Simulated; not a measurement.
**Habitual settings against a tight run: CrB4 (P1, 5 atoms in the cell)**

Self-consistent single point.

```xyz
5
Lattice="-1.4249 2.3663 2.7299 1.4249 -2.3663 2.7299 1.4249 2.3663 -2.7299" Properties=species:S:1:pos:R:3 pbc="T T T"
Cr     0.1211     0.0284    -0.0026
B      0.0064     0.8916     1.8443
B      1.3448     1.4509     0.8495
B      1.3931     1.4845    -0.7549
B     -0.0157     0.8772     3.5235
```

Method: LDA (PW92), harder PAW files (source: dft) made with PBE (plane waves).

Base settings: basis.ecutwfc = 930 eV; kpoints.mp_grid.grid = 8 10 11; hamiltonian.xc = lda; hamiltonian.pseudopotentials = {kind: paw, source: dft}; scf.occupations.method = gaussian; scf.occupations.width = 0.1 eV.

Tight run (finer mesh or higher cutoff; not a proven limit): basis.ecutwfc: 930 eV → 1300 eV; kpoints.mp_grid.grid: 8 10 11 → 11 14 15; scf.convergence.dr2_threshold: default (1e-07 eV) → 1e-09 eV. It gave Fermi level (on the code's own zero) 13.60 eV; pressure -5.61 GPa; largest force (vector length) 3.000 eV/Å.

Quick runs, as changes from the base:
- A: the base itself
- B: basis.ecutwfc: 930 eV → 650 eV; kpoints.mp_grid.grid: 8 10 11 → 8 8 8; scf.occupations.method: gaussian → fermi_dirac; scf.occupations.width: 0.1 eV → 0.2 eV
- C: basis.ecutwfc: 930 eV → 560 eV; kpoints.mp_grid.grid: 8 10 11 → 1 1 1; hamiltonian.xc: lda → pbesol [PBEsol]
- D: basis.ecutwfc: 930 eV → 560 eV; kpoints.mp_grid.grid: 8 10 11 → 6 6 6; kpoints.mp_grid.shift: default → 0.5 0.5 0.5
- E: basis.ecutwfc: 930 eV → 465 eV; kpoints.mp_grid.grid: 8 10 11 → 8 8 8; scf.occupations.method: gaussian → cold; scf.occupations.width: 0.1 eV → 0.136 eV; scf.convergence.dr2_threshold: default (1e-07 eV) → 0.0001 eV
- F: kpoints.mp_grid.grid: 8 10 11 → 4 4 4

Energies are extrapolated to zero smearing width, which holds to low order in the width alone.

Dashes: energy of C, another energy zero; time of C, D, E, F, under 30 s.

† marks runs with another functional, U, potentials or spin treatment: their distance from the tight run is not a convergence error alone.

The count of work is k-points × plane waves × bands × iterations; it is no time. Core times come from one kind of shared machine and are given to one figure; runs under 30 s give none.

Pressures in the table are the program's without its Pulay estimate, at a fixed set of plane waves; the tight run's value above holds the estimate.

The starting cell comes from a database of computed structures (which also holds hypothetical and non-ambient phases and stackings), without a prior relaxation at this level. Its atoms were displaced at random from the sites of space group no. 71. Spin polarisation is off. In the base run, with a pressure of about -6 GPa the cell is away from its equilibrium volume at this level. In the base run, forces exceed 1 eV/Å.

```
run  energy less tight (meV/atom)  pressure less tight (GPa)  largest miss in a force vector (eV/Å)  count of work / tight  core time / tight (rough)
---  ----------------------------  -------------------------  -------------------------------------  ---------------------  -------------------------
A                             0.5                      -0.04                                  0.003                   0.21                        0.3
B                            22.7                      -2.92                                  0.109                  0.082                        0.1
C†                              –                      -7.79                                  3.858                0.00020                          –
D                            97.0                     -13.13                                  0.046                  0.024                          –
E                           481.0                     -53.43                                  0.256                  0.033                          –
F                             6.2                       0.16                                  0.098                  0.017                          –
```

Among the runs at the tight run's level, the energy misses run from 0.5 to 481.0 meV/atom.

Keys are those of the program.
